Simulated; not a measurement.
Consider the energy of the reaction between neutral defects in AlN (wurtzite, P6₃mc). Reaction: cell B + Al (fcc) → cell A. The sign is products less reactants.

Cell A: a supercell of 72 sites of AlN (wurtzite, P6₃mc) with Ca off the lattice sites (6 N at 2.15–2.39 Å and 6 Al at 2.34–2.47 Å); spin state with PBE: run without spin, k-point mesh 3×3×2.
```xyz
73
Lattice="9.3906 0.0000 0.0000 -4.6953 8.1325 0.0000 0.0000 0.0000 10.0361" Properties=species:S:1:pos:R:3 pbc="T T T"
Al     1.5651     0.9025     2.5471
Al    -0.0205     1.7954     4.9842
N      1.5651     0.8863     4.4576
N     -0.0388     1.7848     2.0583
Al     1.5651     0.6624     7.3105
Al     0.0734     1.8496     0.1761
N      1.5651     0.7248     9.2771
N     -0.0005     1.8069     6.8903
Al    -0.0010     3.6150     2.5471
Al    -1.6081     4.5429     4.9215
N     -0.0150     3.6231     4.4576
N     -1.5570     4.5134     1.9037
Al    -0.2089     3.7351     7.3105
Al    -1.5992     4.5377    -0.0145
N     -0.1548     3.7038     9.2771
N     -1.6883     4.5892     6.8019
Al    -1.5496     6.3343     2.4688
Al    -3.1302     7.1793     4.9215
N     -1.5431     6.3380     4.3645
N     -3.1302     7.2383     1.9037
Al    -1.5689     6.3231     7.5313
Al    -3.1302     7.1896    -0.0145
N     -1.5676     6.3239     9.4363
N     -3.1302     7.0867     6.8019
Al     4.7310     0.8830     2.5474
Al     3.1507     1.7954     4.9842
N      4.7197     0.8895     4.4538
N      3.1690     1.7848     2.0583
Al     4.6782     0.9135     7.5827
Al     3.0568     1.8496     0.1761
N      4.6605     0.9237     9.4940
N      3.1307     1.8069     6.8903
Al     3.1312     3.6150     2.5471
Al     1.5651     4.5418     4.9842
N      3.1452     3.6231     4.4576
N      1.5651     4.5629     2.0583
Al     3.3391     3.7351     7.3105
Al     1.5651     4.4333     0.1761
N      3.2850     3.7038     9.2771
N      1.5651     4.5187     6.8903
Al     1.5651     6.3665     2.5474
Al     0.0029     7.2306     5.0478
N      1.5651     6.3535     4.4538
N      0.0083     7.2337     1.9150
Al     1.5651     6.3056     7.5827
Al     0.0039     7.2312    10.0404
N      1.5651     6.2851     9.4940
N     -0.0038     7.2267     6.9675
Al     7.7898     0.8830     2.5474
Al     6.2604     1.8039     5.0478
N      7.8011     0.8895     4.4538
N      6.2604     1.7976     1.9150
Al     7.8426     0.9135     7.5827
Al     6.2604     1.8027    10.0404
N      7.8603     0.9237     9.4940
N      6.2604     1.8116     6.9675
Al     6.2604     3.5965     2.4688
Al     4.7383     4.5429     4.9215
N      6.2604     3.5890     4.3645
N      4.6872     4.5134     1.9037
Al     6.2604     3.6189     7.5313
Al     4.7294     4.5377    -0.0145
N      6.2604     3.6173     9.4363
N      4.8185     4.5892     6.8019
Al     4.6798     6.3343     2.4688
Al     3.1273     7.2306     5.0478
N      4.6733     6.3380     4.3645
N      3.1219     7.2337     1.9150
Al     4.6991     6.3231     7.5313
Al     3.1263     7.2312    10.0404
N      4.6978     6.3239     9.4363
N      3.1340     7.2267     6.9675
Ca     1.5651     2.7108     8.4479
```

Cell B: a supercell of 72 sites of AlN (wurtzite, P6₃mc) with Ca on an Al site (4 N at 2.19–2.25 Å); partly filled levels (a metallic host or states in the gap) with PBE; an odd number of electrons; spin state with PBE: parallel moments, net moment 1.0 μB a cell, k-point mesh 3×3×2.
```
CELL_PARAMETERS angstrom
      9.39063     0.00000     0.00000
     -4.69532     8.13253     0.00000
      0.00000     0.00000    10.03608
ATOMIC_POSITIONS crystal
  Al 0.22210 0.11087 0.24935
  Al 0.10665 0.21806 0.50110
  N  0.22252 0.11170 0.44096
  N  0.10961 0.21873 0.18820
  Al 0.22216 0.11100 0.74969
  Al 0.10980 0.22009 0.99938
  N  0.22187 0.11040 0.93960
  N  0.11132 0.22271 0.69146
  Al 0.21522 0.44094 0.24364
  Al 0.10665 0.55526 0.50110
  N  0.18561 0.42614 0.42961
  N  0.10961 0.55755 0.18820
  Al 0.22228 0.44448 0.75569
  Al 0.10980 0.55638 0.99938
  N  0.21940 0.44303 0.94623
  N  0.11132 0.55527 0.69146
  Al 0.22210 0.77790 0.24935
  Al 0.11111 0.88889 0.49961
  N  0.22252 0.77748 0.44096
  N  0.11111 0.88889 0.19089
  Al 0.22216 0.77784 0.74969
  Al 0.11111 0.88889 0.99991
  N  0.22187 0.77813 0.93960
  N  0.11111 0.88889 0.68969
  Al 0.55513 0.11090 0.24964
  Al 0.44474 0.21806 0.50110
  N  0.55589 0.11128 0.44001
  N  0.44245 0.21873 0.18820
  Al 0.55620 0.11143 0.74986
  Al 0.44362 0.22009 0.99938
  N  0.55624 0.11145 0.93961
  N  0.44473 0.22271 0.69146
  Al 0.55906 0.44094 0.24364
  Ca 0.44444 0.55556 0.49002
  N  0.57386 0.42614 0.42961
  N  0.44444 0.55556 0.19636
  Al 0.55552 0.44448 0.75569
  Al 0.44444 0.55556 0.99922
  N  0.55697 0.44303 0.94623
  N  0.44444 0.55556 0.71390
  Al 0.55906 0.78478 0.24364
  Al 0.44474 0.89335 0.50110
  N  0.57386 0.81439 0.42961
  N  0.44245 0.89039 0.18820
  Al 0.55552 0.77772 0.75569
  Al 0.44362 0.89020 0.99938
  N  0.55697 0.78060 0.94623
  N  0.44473 0.88868 0.69146
  Al 0.88910 0.11090 0.24964
  Al 0.77778 0.22222 0.49889
  N  0.88872 0.11128 0.44001
  N  0.77778 0.22222 0.19080
  Al 0.88857 0.11143 0.74986
  Al 0.77778 0.22222 0.99981
  N  0.88855 0.11145 0.93961
  N  0.77778 0.22222 0.68949
  Al 0.88910 0.44487 0.24964
  Al 0.78194 0.55526 0.50110
  N  0.88872 0.44411 0.44001
  N  0.78127 0.55755 0.18820
  Al 0.88857 0.44380 0.74986
  Al 0.77991 0.55638 0.99938
  N  0.88855 0.44376 0.93961
  N  0.77729 0.55527 0.69146
  Al 0.88913 0.77790 0.24935
  Al 0.78194 0.89335 0.50110
  N  0.88830 0.77748 0.44096
  N  0.78127 0.89039 0.18820
  Al 0.88900 0.77784 0.74969
  Al 0.77991 0.89020 0.99938
  N  0.88960 0.77813 0.93960
  N  0.77729 0.88868 0.69146
```

Reference: Al (fcc, Fm-3m), 1 atom in the cell, k-point mesh 26×26×26 on the run's own vectors. Conventional cell: a = b = c = 4.0416 Å, α = β = γ = 90.00°.

All numbers come from an electronic-structure code, plane waves with PAW, the program's default PAW set, cutoff 420 eV. The structures are at rest with PBE, within the held lattices; other levels are single points on them. HSE06 runs on coarser k-point meshes, mended by the PBE difference between the two meshes. Some cells are metallic or hold partly filled levels, where a hybrid on a coarse mesh is less sure. Neutral cells; Fermi-Dirac smearing of at most 0.10 eV in the solids, energies taken to zero width. The lattices are those relaxed with PBE, so at other levels the solids can be strained, which adds to the spread. Larger cells are relaxed from a start prepared with the learned potential CHGNet, on a coarser mesh till forces fall under 0.03 eV/Å, which some starts already meet. A dispersion term (D3(BJ), or D4 for r2SCAN) was computed beside these levels and is taken off wherever the name lacks it. No zero-point or thermal terms. No structure search was made; lower ones may exist. Spin states are those reached from the starting moments, not proven ground states. No correction for cell size. Cell A has symmetry P3m1 within 0.02 Å and got no random move, so less symmetric positions, which may lie lower, weren't tried.

**Question.** What value does PBE give?

**Answer.** 6.72 eV, for cell B + Al (fcc) → cell A.

**Question.** How does the value move with the functional?

**Answer.** 
```csv
Level,value (eV),less PBE
HSE06,6.43,-0.29
```

The levels shown span 0.29 eV, from HSE06 (6.43) to PBE (6.72).
